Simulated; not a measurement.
Pairs of forms: r2SCAN from PBE

Each row is the energy of the first form less that of the second, per atom. Values in meV/atom. Rows that turn metallic or change their spin order or moment between the two levels are left out.

All numbers come from an electronic-structure code, plane waves with PAW, the program's default PAW set, cutoff 420 eV, 500 eV for r2SCAN. The structures are at rest with PBE+D3(BJ); other levels are single points on them. Neutral cells; Fermi-Dirac smearing of at most 0.05 eV in the solids, energies taken to zero width. The lattices are those relaxed with PBE+D3(BJ), so at other levels the solids can be strained, which adds to the spread. A dispersion term (D3(BJ), or D4 for r2SCAN) was computed beside these levels and is taken off wherever the name lacks it. No zero-point or thermal terms. The runs are scalar-relativistic, without spin-orbit coupling. The d electrons get no Hubbard U. † marks rows with a model cell or a structure that isn't matched here to a measured phase.
- No phonons were computed, so the higher form may be unstable once its symmetry is let go (row 1; row 5; row 6; row 8).
- A relaxation starts from a structure prepared with the learned potential CHGNet (row 8).
- A relaxation runs on a coarser mesh than the energies (row 8).

```tsv
system	spin state with PBE	PBE	r2SCAN
1. C (Imma) less C (graphite) †	solids without spin	393	___
2. Ni(CN)2 (Cm) less Ni(CN)2 (Amm2) †	no moments	3	0
3. BC3 (Cmcm) less BC3 (P6/mmm) †	solids without spin	3	-10
4. CaMg(HO)4 (P2/m) less CaMg(HO)4 (P-3m1) †	solids without spin	-14	-15
5. C (Cmmm) less C (graphite) †	solids without spin	252	251
6. BeSnN2 (R-3m) less BeSnN2 (Pna2₁) †	solids without spin	548	552
7. Ni(CN)2 (Fmm2) less Ni(CN)2 (Amm2) †	no moments	5	8
8. B2O (P2) less B2O (P-3m1) †	solids without spin	-115	-143
```

Problem. Fit a straight line of the r2SCAN value against the PBE value to the complete rows and predict the withheld entry. Take the line through the origin.

Solution. With x = the PBE value and y = the r2SCAN value, the seven complete rows give Σx = 682, Σy = 643, Σx² = 377272, Σxy = 382413. A row's sign hangs on the direction in which it is written, so the line goes through the origin, with slope b = Σxy/Σx² = 1.014. The fitted rows themselves scatter about the line by 11 meV/atom (root mean square; median size 4), most for row 8 (-26). For row 1, x = 393 gives y = (1.014) × (393) = 399 meV/atom. The run itself gives 404 meV/atom, so the line misses by 5 meV/atom.
